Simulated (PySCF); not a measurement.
Gas-phase reaction: SiCl₂F₂ + 2 ClF ⇌ SiF₄ + 4 Cl

Computed with PySCF and rigid-rotor harmonic-oscillator thermochemistry at 1 bar. † marks an energy on the PBE0/def2-TZVP geometry and frequencies; other levels use their own. 6-31G* has spherical d functions here. Open shells (unrestricted): Cl (multiplicity 2); the rest are closed-shell singlets. Spin-orbit splitting is ignored; it lowers the true energy and changes the entropy of Cl. B3LYP is the form with VWN-RPA correlation.

LDA/def2-TZVP† gives ΔH°(298 K) = 353 kJ.

Question: What do ωB97X-V/def2-TZVP†, BLYP/def2-TZVP†, B3LYP/6-31G* give?

Answer: ωB97X-V/def2-TZVP†: 149 kJ; BLYP/def2-TZVP†: 138 kJ; B3LYP/6-31G*: 73 kJ. For scale, ΔH°(298 K) is 353 kJ at this level, 160 kJ at ωB97M-V/def2-TZVP†, and runs from -270 to 353 kJ over the 20 levels computed.
